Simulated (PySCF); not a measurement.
Gas-phase reaction: 2 SnH3Cl + SnCl4 = 3 SnHCl + 3 HCl

Computed with PySCF (xtb for GFN2) and rigid-rotor harmonic-oscillator thermochemistry at 1 bar. † marks an energy on the PBE0/def2-TZVP geometry and frequencies; other levels use their own. MP2 and CCSD(T) freeze the core. All species are closed-shell singlets. B3LYP is the form with VWN-RPA correlation. Sn: scalar-relativistic def2 core potential, no spin-orbit coupling. SnH3Cl, SnHCl: computed as isolated molecules; such fragments, hydroxides, amides, oligomers or adducts are transient or little studied in the gas. MP2 isn't extrapolated to the basis-set limit; its ΔH°(298 K) is 356.1 kJ in def2-SVP and 318.6 kJ in def2-TZVPP. CCSD(T) isn't extrapolated to the basis-set limit; its ΔH°(298 K) is 307.0 kJ in def2-SVP and 310.4 kJ in def2-TZVPP. The harmonic model lacks anharmonicity and excited electronic states, which grow with temperature; levels with a mode under 35 cm⁻¹ are left out. Soft modes under 120 cm⁻¹ make the harmonic entropy rough for SnCl4.

| level | ΔE electronic, kJ | ΔH°(298 K), kJ | ΔS°(298 K), J/K | ΔG°(1600 K), kJ |
|---|---|---|---|---|
| B3LYP/def2-TZVP† | 241 | 229 | 462 | -480 |
| BLYP/def2-TZVP† | 189 | 177 | 462 | -531 |
| CCSD(T)/def2-SVP† | 319 | 307 | 462 | -401 |
| CCSD(T)/def2-TZVPP† | 322 | 310 | 462 | -398 |
| GFN2-xTB | -53 | -70 | 448 | -756 |
| M06-2X/def2-TZVP† | 354 | 342 | 462 | -366 |
| MP2/def2-SVP† | 368 | 356 | 462 | -352 |
| MP2/def2-TZVPP† | 331 | 319 | 462 | -390 |
| PBE0/def2-QZVP† | 310 | 298 | 462 | -410 |
| PBE0/def2-TZVP | 317 | 305 | 462 | -403 |
| ωB97M-V/def2-TZVP† | 333 | 321 | 462 | -387 |
ΔH° is lowest at GFN2-xTB and highest at MP2/def2-SVP†. No reference value is set beside these.
